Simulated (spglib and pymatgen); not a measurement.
A powder of Rb2ScTlCl6 is cubic.

Simulated powder pattern, Fe Kα, λ = 1.93735 Å (kinematic, ideal powder, no thermal factors, no anomalous dispersion; the 18 strongest lines at most, above 1 %, up to 2θ = 90°):

```
2θ (°)  I/Imax (%)
------  ----------
17.35           21
20.06           22
28.52          100
33.58           29
35.12          6.2
40.78           63
44.63           23
45.85          8.4
50.52           42
53.82          8.8
59.04           40
62.04          7.2
66.85           24
74.24           13
76.93          5.0
81.36           27
83.99           12
88.34          6.5
```

What lattice and cell parameters give these lines?

With 1/d² = (h² + k² + l²)/a², the values of sin²θ stand in the ratios 3 : 4 : 8 : 11 : 12 : 16 : 19 : 20 : 24 : 27 : 32 : 35 : 40 : 48 : 51 : 56 : 59 : 64. Centring F, a = b = c = 11.1212 Å, α = β = γ = 90.00°. Lines: 17.35° (111), 20.06° (200), 28.52° (220), 33.58° (311), 35.12° (222), 40.78° (400), 44.63° (331), 45.85° (420), 50.52° (422), 53.82° (333)+(511), 59.04° (440), 62.04° (531), 66.85° (620), 74.24° (444), 76.93° (711)+(551), 81.36° (642), 83.99° (731)+(553), 88.34° (800). The structure behind the pattern has space group Fm-3m (No. 225); the lines alone need not fix it.

Coordinates from mp-1114003 of the Materials Project (computed, not measured). Worked out with spglib and pymatgen to 0.01 Å.
